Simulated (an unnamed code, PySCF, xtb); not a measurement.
Homolysis of single bonds, series Si F-Cl. Isolated molecules, 0 K electronic values unless said otherwise. Strings in code marks are SMILES.

Quantity: homolytic bond dissociation enthalpy at 298 K (no spin–orbit term), in kcal/mol. Enthalpy corrections at 298 K come from GFN2-xTB frequencies (xtb).

Level 1: frozen-core CCSD(T)/cc-pVTZ // B3LYP-D3(BJ)/def2-TZVP (unnamed code)
Level 2: frozen-core MP2/cc-pVTZ // B3LYP-D3(BJ)/def2-TZVP (unnamed code)
Level 3: BP86/6-31G* // B3LYP-D3(BJ)/def2-TZVP (PySCF)
Level 4: M06-2X/6-31G* // B3LYP-D3(BJ)/def2-TZVP (PySCF)

```csv
species,level 1,level 2,level 3,level 4
"F–Si bond of `F[Si](F)(F)Cl`, giving `F[Si](F)Cl` and `[F]`",…,164.0,156.2,158.4
"Si–Cl bond of `F[Si](F)(F)Cl`, giving `F[Si](F)F` and `[Cl]`",…,117.9,112.3,…
"F–Si bond of `F[Si](F)(F)F`, giving `F[Si](F)F` and `[F]`",160.1,166.5,159.6,162.2
```

Question: What belongs in the gaps?

Answer: 
- F–Si bond of `F[Si](F)(F)Cl`, giving `F[Si](F)Cl` and `[F]`, level 1: 157.1
- Si–Cl bond of `F[Si](F)(F)Cl`, giving `F[Si](F)F` and `[Cl]`, level 1: 114.2
- Si–Cl bond of `F[Si](F)(F)Cl`, giving `F[Si](F)F` and `[Cl]`, level 4: 115.6
